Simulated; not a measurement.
# Stack of 1T-CoClI under 1T-PbSe2, upper layer turned by 180° in a perpendicular field

What dipole does a perpendicular field induce in the stack of 1T-CoClI under 1T-PbSe2, upper layer turned by 180°? A positive field points along +c.

Program: an electronic-structure code. Level of theory: plane-wave DFT, PBE-D3(BJ), built-in PAW. Results are calculated unless marked as measured.

### 1. Set-up

The cell holds 6 atoms: 1 I, 1 Co, 1 Cl, 2 Se and 1 Pb. Its edges and angles: a = 3.605 Å, b = 3.605 Å, c = 47.837 Å, α = 90.0°, β = 90.0°, γ = 120.0°. Regions: layer 1: 1T-CoClI, 3 atoms (1 I, 1 Co and 1 Cl); layer 2: 1T-PbSe2, 3 atoms (2 Se and 1 Pb). Vacuum lies along c.

### 2. Relaxation

The starting cell is a guess, so the in-plane lattice and the atoms are relaxed first, with the slab cut off from its images along the normal.

File input.yaml:

```yaml
crystal:
  lattice:
    - [3.6050215, 0.0, 0.0]
    - [-1.80251075, 3.1220402002, 0.0]
    - [0.0, 0.0, 47.8368246936]
  atoms:
    - { symbol: I, position: [0.6666666667, 0.3333333333, 0.4118166314] }
    - { symbol: Co, position: [0.0, 0.0, 0.4449479159], spin: 3.0 }
    - { symbol: Cl, position: [0.3333333333, 0.6666666667, 0.4636453775] }
    - { symbol: Se, position: [0.6666666667, 0.3333333333, 0.5284490098] }
    - { symbol: Pb, position: [0.3333333333, 0.6666666667, 0.5583161893] }
    - { symbol: Se, position: [0.0, 0.0, 0.5881833686] }
  periodic: [true, true, false]
magnetization:
  spin_polarized: true
kpoints:
  mp_grid: { grid: [12, 12, 1] }
hamiltonian:
  xc: pbe
  dispersion: d3bj
scf:
  occupations: { method: fermi_dirac, width: 0.05 }
  convergence: { dr2_threshold: 1.0e-09 }
relax:
  f_tol: 0.004
  max_steps: 90
  cell: {}
output:
  write_potential: true
  write_density: true
  volumetric_format: npy
```

The run is started by

```
$ dft run input.yaml --threads 4 --pin off --max-ram 12288MiB --backend cpu --events-out ev --progress --plain --runs-dir out
```

Numbers of over 12 decimals in the logs are rounded to 6 here.

The program printed:

```text
Warning: relax.cell: scf.convergence.dr2_threshold = 1e-9 eV is looser than the 1.76513935583e-10 eV advised for a relaxation that steers and ends on the stress (1e-10 eV for each atom of the cell: 6, times the square of relax.cell.stress_2d_tol = 0.05 N/m over 18.4 Å (the atoms' height at the walk's start and 5 Å past either face), 2.712e-2 GPa, over a crystal's default 0.05). What an SCF threshold leaves in a stress goes as its square root, and in the free energy as the threshold itself, and one threshold admits the most on a small cell: [figures from the program's tests cut] Set scf.convergence.dr2_threshold to 1.76513935583e-10 eV or tighter. [rest of the remark cut]
Engine: dft, aarch64-unknown-linux-gnu
Pseudopotentials: kind: paw
Pseudopotential: I, paw, valence charge 17, recommended cutoff 420 eV (normal), I.paw
Pseudopotential: Co, paw, valence charge 17, recommended cutoff 420 eV (normal), Co.paw
Pseudopotential: Cl, paw, valence charge 7, recommended cutoff 420 eV (normal), Cl.paw
Pseudopotential: Se, paw, valence charge 16, recommended cutoff 420 eV (normal), Se.paw
Pseudopotential: Pb, paw, valence charge 14, recommended cutoff 420 eV (normal), Pb.paw
Functional definition: PBE
  parameter kappa = 0.804
  parameter beta = 0.066725
  exchange = pbe_x(kappa = kappa, mu = beta*pi^2/3)
  correlation = pbe_c(beta = beta)
Crystal: 6 atoms, lattice volume = 538.405 Å³
Basis set: ecut = 420 eV, 10359 PW (Γ), exchange–correlation on 50×50×640 points (8 copies of the dense FFT grid, shifted against one another)
Bands: 54, of which v1, the nominal top of the filled ones, is band 44 counted from 1 (43 counted from 0)
Symmetry: 6 space group operations
Space group: P3m1 (ITA 156), of the structure as read, at distance tolerance 8.1e-5 Å
Magnetic group: BNS 156.49 (UNI 1279), of the structure as read, at distance tolerance 8.1e-5 Å
k-points: 19 of 144 (time reversal used)
Non-local potential: I, projectors of the file, l = 0: 2, l = 1: 2, l = 2: 2, l = 3: 2
Non-local potential: Co, projectors of the file, l = 0: 3, l = 1: 2, l = 2: 3, l = 3: 1
Non-local potential: Cl, projectors of the file, l = 0: 2, l = 1: 2, l = 2: 2
Non-local potential: Se, projectors of the file, l = 0: 2, l = 1: 2, l = 2: 3, l = 3: 1
Non-local potential: Pb, projectors of the file, l = 0: 2, l = 1: 2, l = 2: 2, l = 3: 2
PAW form: soft (Blöchl's): semilocal exchange-correlation on the pseudo side does not see the compensation charge
PAW one-centre angular grid: I, 590 points (default); XC on 64 Gauss nodes
PAW one-centre angular grid: Co, 590 points (default); XC on 64 Gauss nodes
PAW one-centre angular grid: Cl, 110 points (default); XC on 64 Gauss nodes
PAW one-centre angular grid: Se, 590 points (default); XC on 64 Gauss nodes
PAW one-centre angular grid: Pb, 590 points (default); XC on 64 Gauss nodes
Starting moments: Σ|m| = 3 μB on 1 of 6 sites
Initial wavefunctions: pseudopotential atomic-orbital guess
Functional: x = pbe(κ = 0.804, μ = 0.219515), c = pbe(β = 0.066725)
iter 1 solved again at ethr=2.56e-3 eV; its pass at ethr=3.10e-3 eV (dr2=2.23e0 eV) is discarded
SCF iter   1: F=—  HF=-36561.815832 eV  |F-HF|=—  |Δ(HF+E_count)|=         —  Δρ=1.06e-2 (↑8.63e-3 ↓1.06e-2)  dr2=2.27e0  dr2_m=1.21e-1  M=2.993 μB ∫|m|=3.005 μB  β_m=0.30  ethr=2.56e-3  ⟨swp⟩=1.8  Hψ=17034  notcnv=0
Mixer restart at iter 1: flushing history
preconditioner: auto → LDOS  [metal: Δε(μ)=0.067 eV  Ē_g=12.813 eV  σ=0.050 eV  W_gap=0.31  n_scr=36 (ndim 8)  ℏωp=11.2 eV  f_vac=0.742  D(μ)=4.85/eV (n_scr^D=18)]
spin=Collinear: LDOS preconditioning applied to the charge; magnetization (m = ρ↑ − ρ↓) channel mixes plain (no charge-response kernel on spin).
SCF iter   2: F=—  HF=-36562.043402 eV  |F-HF|=—  |Δ(HF+E_count)|=   2.28e-1  Δρ=7.67e-3 (↑7.14e-3 ↓7.67e-3)  dr2=8.53e-1  dr2_m=1.09e-1  M=2.929 μB ∫|m|=2.949 μB  β_m=0.54  ethr=2.56e-3  ⟨swp⟩=4.4  Hψ=4107  notcnv=0  defer=38
SCF iter   3: F=—  HF=-36562.624725 eV  |F-HF|=—  |Δ(HF+E_count)|=   5.81e-1  Δρ=6.76e-3 (↑6.76e-3 ↓4.70e-3)  dr2=5.25e-2  dr2_m=1.43e-1  M=2.656 μB ∫|m|=2.699 μB  β_m=0.77  ethr=9.81e-4  ⟨swp⟩=4.4  Hψ=4808  notcnv=0  defer=122
SCF iter   4: F=—  HF=-36562.915323 eV  |F-HF|=—  |Δ(HF+E_count)|=         —  Δρ=1.57e-2 (↑1.57e-2 ↓1.55e-2)  dr2=1.59e-1  dr2_m=1.17e0  M=1.667 μB ∫|m|=1.781 μB  β_m=1.00  ethr=6.04e-5  ⟨swp⟩=3.7  Hψ=5287  notcnv=0  defer=138  κ⁻¹=4.4e-3(r=2)
SCF iter   5: F=—  HF=-36562.894194 eV  |F-HF|=—  |Δ(HF+E_count)|=   2.11e-2  Δρ=6.63e-3 (↑6.63e-3 ↓6.45e-3)  dr2=6.85e-2  dr2_m=2.03e-1  M=1.399 μB ∫|m|=1.500 μB  β_m=0.77  ethr=5.75e-5  ⟨swp⟩=4.0  Hψ=4825  notcnv=0  defer=140
SCF iter   6: F=—  HF=-36562.894799 eV  |F-HF|=—  |Δ(HF+E_count)|=   6.06e-4  Δρ=5.02e-3 (↑4.47e-3 ↓5.02e-3)  dr2=3.29e-2  dr2_m=1.08e-1  M=1.266 μB ∫|m|=1.366 μB  β_m=0.88  ethr=5.75e-5  ⟨swp⟩=4.2  Hψ=4572  notcnv=0  defer=125
SCF iter   7: F=—  HF=-36562.939906 eV  |F-HF|=—  |Δ(HF+E_count)|=   4.51e-2  Δρ=3.38e-3 (↑3.38e-3 ↓2.29e-3)  dr2=4.05e-1  dr2_m=2.86e-2  M=1.134 μB ∫|m|=1.230 μB  β_m=0.66  ethr=3.78e-5  ⟨swp⟩=4.7  Hψ=4926  notcnv=0  defer=125
SCF iter   8: F=—  HF=-36562.898621 eV  |F-HF|=—  |Δ(HF+E_count)|=   4.13e-2  Δρ=1.26e-3 (↑6.74e-4 ↓1.26e-3)  dr2=3.53e-2  dr2_m=2.25e-3  M=1.064 μB ∫|m|=1.150 μB  β_m=0.65  ethr=3.78e-5  ⟨swp⟩=4.6  Hψ=5074  notcnv=0  defer=119
SCF iter   9: F=—  HF=-36562.893153 eV  |F-HF|=—  |Δ(HF+E_count)|=   5.47e-3  Δρ=6.80e-4 (↑6.80e-4 ↓5.52e-4)  dr2=3.29e-3  dr2_m=1.73e-3  M=1.070 μB ∫|m|=1.156 μB  β_m=0.56  ethr=3.78e-5  ⟨swp⟩=3.3  Hψ=3952  notcnv=0  defer=116
SCF iter  10: F=—  HF=-36562.892987 eV  |F-HF|=—  |Δ(HF+E_count)|=   1.66e-4  Δρ=1.68e-4 (↑9.91e-5 ↓1.68e-4)  dr2=7.97e-5  dr2_m=7.45e-5  M=1.078 μB ∫|m|=1.166 μB  β_m=0.58  ethr=3.79e-6  ⟨swp⟩=2.9  Hψ=3454  notcnv=0  defer=116
SCF iter  11: F=—  HF=-36562.893039 eV  |F-HF|=—  |Δ(HF+E_count)|=   5.20e-5  Δρ=9.05e-5 (↑8.56e-5 ↓9.05e-5)  dr2=1.34e-5  dr2_m=3.49e-5  M=1.076 μB ∫|m|=1.163 μB  β_m=0.63  ethr=9.16e-8  ⟨swp⟩=3.8  Hψ=4776  notcnv=0  defer=116
SCF iter  12: F=—  HF=-36562.893052 eV  |F-HF|=—  |Δ(HF+E_count)|=   1.23e-5  Δρ=3.45e-5 (↑3.45e-5 ↓2.45e-5)  dr2=4.85e-6  dr2_m=2.66e-6  M=1.073 μB ∫|m|=1.160 μB  β_m=0.73  ethr=1.54e-8  ⟨swp⟩=3.1  Hψ=4284  notcnv=0  defer=116
SCF iter  13: F=—  HF=-36562.893052 eV  |F-HF|=—  |Δ(HF+E_count)|=   4.14e-7  Δρ=1.06e-5 (↑9.30e-6 ↓1.06e-5)  dr2=5.54e-7  dr2_m=3.89e-7  M=1.073 μB ∫|m|=1.160 μB  β_m=0.84  ethr=5.58e-9  ⟨swp⟩=3.0  Hψ=4223  notcnv=0  defer=116
[...]
preconditioner: auto → LDOS  [metal: Δε(μ)=0.030 eV  Ē_g=11.646 eV  σ=0.050 eV  W_gap=0.15  n_scr=24 (ndim 8)  ℏωp=10.4 eV  f_vac=0.733  D(μ)=2.34/eV (n_scr^D=12)]
spin=Collinear: LDOS preconditioning applied to the charge; magnetization (m = ρ↑ − ρ↓) channel mixes plain (no charge-response kernel on spin).
SCF iter   2: F=—  HF=-36565.375123 eV  |F-HF|=—  |Δ(HF+E_count)|=   2.95e-3  Δρ=1.30e-5 (↑1.19e-5 ↓1.30e-5)  dr2=1.30e-7  dr2_m=5.03e-8  M=2.931 μB ∫|m|=2.974 μB  β_m=0.64  ethr=6.96e-10  ⟨swp⟩=4.9  Hψ=6437  notcnv=0  defer=1
SCF iter   3: F=—  HF=-36565.375925 eV  |F-HF|=—  |Δ(HF+E_count)|=   8.02e-4  Δρ=1.87e-6 (↑1.70e-6 ↓1.87e-6)  dr2=2.32e-8  dr2_m=8.06e-10  M=2.931 μB ∫|m|=2.974 μB  β_m=0.57  ethr=1.49e-10  ⟨swp⟩=3.8  Hψ=4726  notcnv=0  defer=5
SCF iter   4: F=—  HF=-36565.375961 eV  |F-HF|=—  |Δ(HF+E_count)|=   3.59e-5  Δρ=2.60e-7 (↑2.60e-7 ↓2.32e-7)  dr2=1.05e-9  dr2_m=7.45e-11  M=2.931 μB ∫|m|=2.974 μB  β_m=0.56  ethr=2.67e-11  ⟨swp⟩=4.0  Hψ=4791  notcnv=0  defer=11
SCF iter   5: F=—  HF=-36565.375963 eV  |F-HF|=—  |Δ(HF+E_count)|=   1.86e-6  Δρ=8.43e-8 (↑7.32e-8 ↓8.43e-8)  dr2=1.84e-10  dr2_m=6.89e-12  M=2.931 μB ∫|m|=2.974 μB  β_m=0.59  ethr=1.21e-12  ⟨swp⟩=3.1  Hψ=3859  notcnv=0  defer=12
iter 6 met the thresholds in force, and the SCF goes on: an eigenvalue changes by 3.31 meV, over its tolerance of 0.06 meV (output.eigenvalues, Limitations)
SCF iter   6: F=-36565.375963 eV  HF=-36565.375963 eV  |F-HF|=5.37e-8  |Δ(HF+E_count)|=   1.17e-7  Δρ=1.80e-7 (↑5.60e-8 ↓1.80e-7)  dr2=6.08e-10  dr2_m=6.46e-11  M=2.931 μB ∫|m|=2.974 μB  β_m=0.59  ethr=1.00e-12  ⟨swp⟩=19.3  Hψ=15027  notcnv=0
iter 7 met the thresholds in force, and the SCF goes on: an eigenvalue changes by 3.51 meV, over its tolerance of 0.06 meV (output.eigenvalues, Limitations)
SCF iter   7: F=-36565.375963 eV  HF=-36565.375963 eV  |F-HF|=5.08e-9  |Δ(HF+E_count)|=   4.82e-8  Δρ=1.06e-7 (↑3.28e-8 ↓1.06e-7)  dr2=1.19e-10  dr2_m=2.58e-11  M=2.931 μB ∫|m|=2.974 μB  β_m=1.00  ethr=1.00e-12  ⟨swp⟩=8.5  Hψ=10336  notcnv=0
Mixer restart at iter 7: flushing history
SCF iter   8: F=-36565.375963 eV  HF=-36565.375963 eV  |F-HF|=2.91e-9  |Δ(HF+E_count)|=   5.85e-9  Δρ=3.61e-7 (↑4.66e-8 ↓3.61e-7)  dr2=3.11e-9  dr2_m=1.52e-10  M=2.931 μB ∫|m|=2.974 μB  β_m=1.00  ethr=1.00e-12  ⟨swp⟩=1.0  Hψ=2052  notcnv=0  κ⁻¹=1.0e0(r=1)
iter 9 met the thresholds in force, and the SCF goes on: an eigenvalue changes by 0.07 meV, over its tolerance of 0.05 meV (output.eigenvalues, Limitations)
SCF iter   9: F=-36565.375963 eV  HF=-36565.375963 eV  |F-HF|=8.88e-10  |Δ(HF+E_count)|=  4.22e-10  Δρ=1.55e-7 (↑2.01e-8 ↓1.55e-7)  dr2=2.07e-10  dr2_m=2.97e-11  M=2.931 μB ∫|m|=2.974 μB  β_m=1.00  ethr=1.00e-12  ⟨swp⟩=7.3  Hψ=9902  notcnv=0  κ⁻¹=2.5e-2(r=2)
SCF iter  10: F=-36565.375963 eV  HF=-36565.375963 eV  |F-HF|=3.49e-10  |Δ(HF+E_count)|=  1.46e-10  Δρ=7.37e-8 (↑9.99e-9 ↓7.37e-8)  dr2=7.04e-11  dr2_m=9.05e-12  M=2.931 μB ∫|m|=2.974 μB  ethr=1.00e-12  ⟨swp⟩=6.4  Hψ=9451  notcnv=0
SCF 12 converged in 10 iterations: F = -36565.375963 eV  dr2 = 7.04e-11
relax step  12: F+E_penalty+E_count = -36565.37596288 eV  Δ(F+E_penalty+E_count) = -7.334e-5 eV  max|allowed force component| = 1.465e-3 eV/Å  Δτ_max = 0.0000 Å  P = +0.034 N/m  Ω = 619.061 Å³  fix = [c, alpha, beta]  reactions: c +0.000 N/m  stress off target by 3.40e-2 N/m on what of the cell is left free  SCF on the basis re-selected at this cell (its energy is not comparable with the rows above)  (10 SCF iters)
basis re-selected at this cell: Δ(F+E_penalty+E_count) = -7.334e-5 eV, ΔP = -0.001 N/m vs the last step (what re-selecting the basis moved, of the pressure what is left beyond the Pulay correction that the steps carried, after the strain that the cell walked since its last selection, with what the two solves' SCF thresholds leave and, on support functions, any second-order correction that the steps lacked; it is no m [...]
WARN: The output density's exchange-correlation potential varies sharply where the density is thin. Do not read a vacuum level from v_tot or v_xc, or from such a field of the output density. On a cell that repeats whose density bears no net charge and no dipole along the vacuum's axis use v_es (v_loc + v_h of the components); under efield.dipole_correction with no amplitude use v_es + v_field, which holds any externa [...]
SCF converged after 10 iterations
an eigenvalue changed by more than its tolerance at an iteration that met the thresholds in force, so the SCF went on 3 times, its first undamped step at iteration 7: the last check found none over its tolerance
Magnetization: 2.9309 μB (44.9654 up, 42.0346 down)
Absolute magnetization: 2.9737 μB (∫|ρ↑−ρ↓|, with the PAW one-centre terms)
Spin contamination: 0.0483 ħ² per cell (⟨S²⟩ above its minimum at these occupations)
Per-site moments (μB) at R_I (Å): [(0.187178, 1.136988), (2.386716, 1.034348), (0.146116, 1.034348), (0.0042902, 1.159276), (0.000483364, 1.159276), (0.00433011, 1.161263)]
Free energy (F): -36565.375963 eV
Harris-Foulkes:  -36565.375963 eV  (|F-HF|=3.49e-10)
Internal energy: -36565.355755 eV  (E = F + TS)
E sigma→0 (E₀):  -36565.365859 eV
Entropy (-TS):   -0.020208 eV (-3.368 meV/atom)
Fermi energy:    -5.527495 eV
--- Per-component energies (eV) ---
  E_band       = -2762.839216
  E_kinetic    = 1320.108729
  E_local      = -439528.064212  (includes V_loc(G=0)·N_el)
  E_nonlocal   = -435.319840
  E_hartree    = 218735.481945
  E_xc         = -816.054616
  E_vxc        = -775.184330  (∫ρ·V_xc dr)
  E_paw        = -21229.805884  (= ΣΔE_a)
  E_vpaw       = -815.343926  (= ΣTr[D̂ρ^β])
  E_aug_tail   = -0.000972  (compensation charges beyond the density's cutoff)
  E_ewald      = 205389.934520
  E_disp       = -1.635425  (pairwise vdW)
  E_smearing   = -0.020208  (= −TS)
  E_closure    = -0.000000  (closes the sum)
  Σ components = -36565.375963   (vs F -36565.375963, Δ=0.00e0)
--- Forces (eV/Å), atoms counted from 1 ---
  atom   1  I      0.00000000    -0.00000000    -0.00098942
  atom   2  Co     0.00000000     0.00000000     0.00028560
  atom   3  Cl    -0.00000000     0.00000000     0.00146506
  atom   4  Se     0.00000000     0.00000000     0.00029115
  atom   5  Pb     0.00000000     0.00000000    -0.00074179
  atom   6  Se     0.00000000    -0.00000000    -0.00031076
  max |Σ_I F_I| component: 1.77e-7 eV/Å
--- 2D stress c σ (N/m, compression-positive) ---
        0.034020      -0.000000      -0.000000
       -0.000000       0.034020      -0.000000
       -0.000000      -0.000000       0.000000
  P = ½ c Tr σ = 0.0340 N/m
--- Band table (eV; the first three rows and the last of 38) ---
  k-point 0 ↑: bands = [... 40 lower, -6.0414, -5.5609, -5.5609, -5.5072, -5.5072, -4.7110, -2.4148, -2.0661, ... 6 higher]
  k-point 1 ↑: bands = [... 40 lower, -6.1949, -5.9302, -5.8174, -5.5914, -5.5376, -4.4036, -2.0248, -1.8762, ... 6 higher]
  k-point 2 ↑: bands = [... 40 lower, -6.5394, -6.5011, -6.3260, -5.7096, -5.5987, -4.2491, -1.7935, -1.3902, ... 6 higher]
  k-point 18 ↓: bands = [... 40 lower, -6.0165, -5.8330, -5.4543, -4.8778, -4.6184, -4.1725, -1.0630, -0.9810, ... 6 higher]
  the weakly bound empty levels are not read free of the cell's end (no_gap_told)
--- Relaxed structure (10 steps of the walk, 10 accepted, 2 SCFs on fresh bases) ---
  F+E_penalty+E_count = -36565.37596288 eV   max|allowed force component| = 1.465e-3 eV/Å   (the final SCF, on the basis selected at the relaxed cell)
  cell:  # Å, volume = 619.0613 Å³
    - [3.865630, 0, 0]
    - [-1.932815, 3.347734, 0]
    - [0, 0, 47.8368246936]
  atoms:
    - { symbol: I, position: [0.666667, 0.333333, 0.406972] }
    - { symbol: Co, position: [-4.088295037949581e-18, 0, 0.440785] }
    - { symbol: Cl, position: [0.333333, 0.666667, 0.464680] }
    - { symbol: Se, position: [0.666667, 0.333333, 0.525215] }
    - { symbol: Pb, position: [0.333333, 0.666667, 0.560918] }
    - { symbol: Se, position: [8.450772653484576e-18, 0, 0.596788] }
```

The job ended after 11 min (4 threads of Arm Neoverse V1, shared host; peak memory 1.8 GiB; 43 min of CPU time).

Relaxation path:

| step | energy less that of the first step (eV) | largest force component (eV/Å) | volume (Å³) |
| --- | --- | --- | --- |
| 1 | 0.0000 | 4.9847 | 538.40 |
| 2 | -1.6067 | 1.8318 | 548.04 |
| 3 | -2.2023 | 1.0050 | 581.46 |
| 4 | -2.4365 | 0.4163 | 602.14 |
| 5 | -2.4697 | 0.1257 | 613.04 |
| 6 | -2.4734 | 0.0385 | 617.89 |
| 7 | -2.4743 | 0.0245 | 617.86 |
| 8 | -2.4744 | 0.0157 | 617.50 |
| 9 | -2.4744 | 0.0006 | 617.41 |
| 10* | -2.4827 | 0.0007 | 617.41 |
| 11 | -2.4828 | 0.0015 | 619.06 |
| 12* | -2.4829 | 0.0015 | 619.06 |

Relaxation steps marked * repeat the geometry before them on a plane-wave basis chosen anew for their cell, so energy and pressure can jump there.

Forces are held to the 6 operations that the run works with; a distortion that breaks them can't arise in this run.

| cell as run | before | after | change |
| --- | --- | --- | --- |
| a (Å) | 3.605 | 3.866 | +7.2 % |
| b (Å) | 3.605 | 3.866 | +7.2 % |

The atoms that moved most (Å, along periodic axes as changes of fractional coordinates times the final cell, across vacuum about the mean position):

| atom | dx | dy | dz | length |
| --- | --- | --- | --- | --- |
| Se6 | 0.000 | 0.000 | 0.412 | 0.412 |
| I1 | 0.000 | 0.000 | -0.232 | 0.232 |
| Co2 | 0.000 | 0.000 | -0.199 | 0.199 |
| Se4 | 0.000 | 0.000 | -0.155 | 0.155 |
| Pb5 | 0.000 | 0.000 | 0.124 | 0.124 |
| Cl3 | 0.000 | 0.000 | 0.049 | 0.049 |

Final coordinates:

```xyz
6
Lattice="3.8656 0.0000 0.0000 -1.9328 3.3477 0.0000 0.0000 0.0000 47.8368" Properties=species:S:1:pos:R:3
I     1.9328    1.1159   19.4683
Co    0.0000    0.0000   21.0858
Cl    0.0000    2.2318   22.2288
Se    1.9328    1.1159   25.1246
Pb    0.0000    2.2318   26.8326
Se    0.0000    0.0000   28.5484
```

This step gave:

* energy at zero smearing: -36565.3659 eV
* total moment: 2.931 μB
* site moments: 0.1872, 2.387, 0.1461, 0.004290, 4.83e-4, 0.004330 μB

Site moment by atom:

| atom | site moment (μB) |
| --- | --- |
| I1 | 0.19 |
| Co2 | 2.39 |
| Cl3 | 0.15 |
| Se4 | 0.00 |
| Pb5 | 0.00 |
| Se6 | 0.00 |

The lattice constant a goes from 3.605 to 3.866 Å.

(Part 1 of 4 ends here.)

[Logs are printed without paths, hosts, clocks, repeated set-up lines and the standing remarks that a program may print on its own settings, such as how far it seeks lower states.]

[Hosts, paths, dates, database ids (printed as entryN), source tags and the programs' standing remarks are cut or masked in the printed files.]

[Maps of the electrostatic potential energy from the program leave out the sawtooth potential of an applied field or a dipole correction, so their vacuum need not be flat; planar profiles and work functions include it.]
